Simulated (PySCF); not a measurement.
Gas-phase reaction: 2 AlH₃ + 3 O₂ = 2 Al(OH)₃

Computed with PySCF and rigid-rotor harmonic-oscillator thermochemistry at 1 bar. † marks an energy on the PBE0/def2-TZVP geometry and frequencies; other levels use their own. MP2 freezes the core. 6-31G* has spherical d functions here. Open shells (unrestricted): O₂ (multiplicity 3); the rest are closed-shell singlets. B3LYP is the form with VWN-RPA correlation. AlH₃, Al(OH)₃: computed as isolated molecules; such fragments, hydroxides, amides, oligomers or adducts are transient or little studied in the gas. MP2 isn't extrapolated to the basis-set limit; its ΔH°(298 K) is -2075.8 kJ in def2-SVP and -2287.7 kJ in def2-TZVPP. The harmonic model lacks anharmonicity and excited electronic states, which grow with temperature; levels with a mode under 35 cm⁻¹ are left out.

ΔH° and ΔS° at 298 K: B3LYP/6-31G* -1863 kJ, -421 J/K; B3LYP/def2-TZVP† -2051 kJ, -421 J/K; HF/def2-TZVP† -1920 kJ, -421 J/K; MP2/def2-TZVPP† -2288 kJ, -421 J/K.

Problem. With the heat capacities included, give log10 K (1 bar) at 600, 800, 1200, 1400, 2000 K from B3LYP/6-31G*, B3LYP/def2-TZVP†, HF/def2-TZVP†, MP2/def2-TZVPP†.

Solution. 
```csv
T (K),B3LYP/6-31G*,B3LYP/def2-TZVP†,HF/def2-TZVP†,MP2/def2-TZVPP†
600,140.5,156.8,145.4,177.4
800,100.2,112.4,103.8,127.8
1200,60.0,68.1,62.4,78.4
1400,48.5,55.5,50.6,64.3
2000,28.0,32.9,29.5,39.1
```
